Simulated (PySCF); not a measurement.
Gas-phase reaction: GeH₂F₂ + GeH₄ = 2 GeH₃ + F₂

Method: PySCF energies plus ideal-gas RRHO corrections (1 bar). † marks an energy on the PBE0/def2-TZVP geometry and frequencies. CCSD(T) freezes the core. Open shells (unrestricted): GeH₃ (multiplicity 2); the rest are closed-shell singlets. Ge: all electrons, no relativistic terms. GeH₂F₂, GeH₃: computed as isolated molecules; such fragments, hydroxides, amides, oligomers or adducts are transient or little studied in the gas. CCSD(T) isn't extrapolated to the basis-set limit; its ΔH°(298 K) is 889.7 kJ in def2-SVP and 920.2 kJ in def2-TZVPP. The harmonic model lacks anharmonicity and excited electronic states, which grow with temperature; levels with a mode under 35 cm⁻¹ are left out.

ΔH° and ΔS° at 298 K: BLYP/def2-TZVP† 865 kJ, 167 J/K; CCSD(T)/def2-SVP† 890 kJ, 167 J/K; CCSD(T)/def2-TZVPP† 920 kJ, 167 J/K.

Task: With the heat capacities included, give log10 K (1 bar) at 600, 800, 1200, 1400, 1600 K from BLYP/def2-TZVP†, CCSD(T)/def2-SVP†, CCSD(T)/def2-TZVPP†.

Result: 
```json
[
 {"T (K)": "600", "BLYP/def2-TZVP†": "-66.6", "CCSD(T)/def2-SVP†": "-68.7", "CCSD(T)/def2-TZVPP†": "-71.4"},
 {"T (K)": "800", "BLYP/def2-TZVP†": "-47.7", "CCSD(T)/def2-SVP†": "-49.4", "CCSD(T)/def2-TZVPP†": "-51.4"},
 {"T (K)": "1200", "BLYP/def2-TZVP†": "-29.0", "CCSD(T)/def2-SVP†": "-30.1", "CCSD(T)/def2-TZVPP†": "-31.4"},
 {"T (K)": "1400", "BLYP/def2-TZVP†": "-23.6", "CCSD(T)/def2-SVP†": "-24.6", "CCSD(T)/def2-TZVPP†": "-25.7"},
 {"T (K)": "1600", "BLYP/def2-TZVP†": "-19.6", "CCSD(T)/def2-SVP†": "-20.5", "CCSD(T)/def2-TZVPP†": "-21.5"}
]
```
